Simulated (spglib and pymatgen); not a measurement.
Simulated powder pattern, Fe Kα, λ = 1.93735 Å (kinematic, ideal powder, no thermal factors, no anomalous dispersion; the 14 strongest lines at most, above 1 %, up to 2θ = 90°):

```tsv
2θ (°)	I/Imax (%)
32.29	24
32.32	40
37.96	17
39.79	100
39.88	22
43.09	54
44.82	40
49.09	15
60.25	17
65.20	29
67.36	16
68.65	12
71.14	21
87.94	17
```

### Question
To which candidate does the pattern belong?
A. Si2Ni, Fm-3m (No. 225), a = b = c = 5.3863 Å, α = β = γ = 90.00°
B. Mg2Si, Fm-3m (No. 225), a = b = c = 6.3396 Å, α = β = γ = 90.00°
C. LaSi2, I4₁/amd, origin choice 1 (No. 141), a = b = 4.3883 Å, c = 13.6102 Å, α = β = γ = 90.00°
D. La5Si3, I4/mcm (No. 140), a = b = 8.0345 Å, c = 13.9909 Å, α = β = γ = 90.00°

### Answer
D, La5Si3, I4/mcm (No. 140), a = b = 8.0345 Å, c = 13.9909 Å, α = β = γ = 90.00°

Other candidates: Mg2Si, DFT-relaxed, Materials Project mp-1367; Si2Ni, DFT-relaxed, Materials Project mp-2291; LaSi2, DFT-relaxed, Materials Project mp-2062.

Coordinates from mp-10961 of the Materials Project (computed, not measured). (spglib and pymatgen; tolerance 0.01 Å.)
